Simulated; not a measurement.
Dissociation curve of GeH, doublet.

- ROHF/aug-cc-pVTZ
- UHF/aug-cc-pVTZ
- UCCSD = CCSD on UHF/aug-cc-pVTZ, cores with 3d frozen
- UCCSD(T) = CCSD(T) on UHF/aug-cc-pVTZ, cores with 3d frozen
- CASSCF(5,5)/aug-cc-pVTZ
- MRCISD+Q = FIC MRCISD+Q on CASSCF(5,5)/aug-cc-pVTZ, cores with 3d frozen
- NEVPT2 = SC NEVPT2 on CASSCF(5,5)/aug-cc-pVTZ, cores with 3d frozen
- NEVPT4(SD) = unnamed code with FIC NEVPT4(SD) on CASSCF(5,5)/aug-cc-pVTZ, cores with 3d frozen
- UCCSDT = CCSDT on UHF/aug-cc-pVTZ, cores with 3d frozen
- UCCSDT(Q) = unnamed code with CCSDT(Q) on UHF/aug-cc-pVTZ, cores with 3d frozen
- UKS-B3LYP = unrestricted B3LYP/aug-cc-pVTZ
- UKS-BLYP = unrestricted BLYP/aug-cc-pVTZ
- UKS-PBE = unrestricted PBE/aug-cc-pVTZ
- FCI = full CI/aug-cc-pVTZ, cores with 3d frozen

All curves are set to zero at 1.60 Å and compared with full CI in the same basis at 1.60, 1.65, 1.68, 1.77, 1.85, 1.96, 2.14, 2.42, 2.64, 2.87, 3.24, 3.56, 3.91, 4.35, 4.86, 5.69, 6.49 Å.

Which method stays most parallel to full CI over these points, and which least?

UCCSDT(Q) has the smallest spread and UHF the largest. In order (kJ/mol): UCCSDT(Q) 1.42, MRCISD+Q 1.57, UCCSDT 2.23, NEVPT4(SD) 4.96, UKS-PBE 7.91, UCCSD(T) 9.37, UKS-B3LYP 10.21, UCCSD 14.94, NEVPT2 16.22, UKS-BLYP 19.12, CASSCF(5,5) 35.28, ROHF 82.67, UHF 104.66.

Errors against full CI at some of the points (kJ/mol):

```
method       1.96 Å  2.42 Å  3.24 Å  3.91 Å  6.49 Å
-----------  ------  ------  ------  ------  ------
UCCSDT(Q)       0.0     0.2    -0.1    -0.2    -1.2
MRCISD+Q        0.2     0.2    -0.6    -1.1    -1.0
UCCSDT          0.1     0.6     0.7     0.0    -1.2
NEVPT4(SD)     -0.5    -1.4    -3.4    -4.5    -4.1
UKS-PBE        -4.7    -4.3     1.7     1.1    -0.2
UCCSD(T)        0.5     3.5     6.5     0.7    -1.5
UKS-B3LYP       0.2     5.7     7.1     8.3    10.2
UCCSD           1.7     8.1     6.6    -1.0    -3.4
NEVPT2         -2.9    -6.4   -12.4   -15.2   -15.0
UKS-BLYP       -6.8   -10.3    -3.5     3.0     8.8
CASSCF(5,5)    -5.9   -14.3   -28.0   -33.3   -35.3
ROHF           11.3    35.4    82.7    61.7    56.4
UHF            11.1     3.3   -66.1   -83.3   -87.9
```

The unrestricted determinant behind UHF, UCCSD, UCCSD(T), UCCSDT, UCCSDT(Q) is spin-contaminated at 2.14 to 6.49 Å (<S²> up to 1.8, against 0.75 for a pure doublet). The unrestricted determinant behind UKS-B3LYP is spin-contaminated at 2.64 to 6.49 Å (<S²> up to 1.8, against 0.75 for a pure doublet). The unrestricted determinant behind UKS-BLYP, UKS-PBE is spin-contaminated at 2.87 to 6.49 Å (<S²> up to 1.8, against 0.75 for a pure doublet).
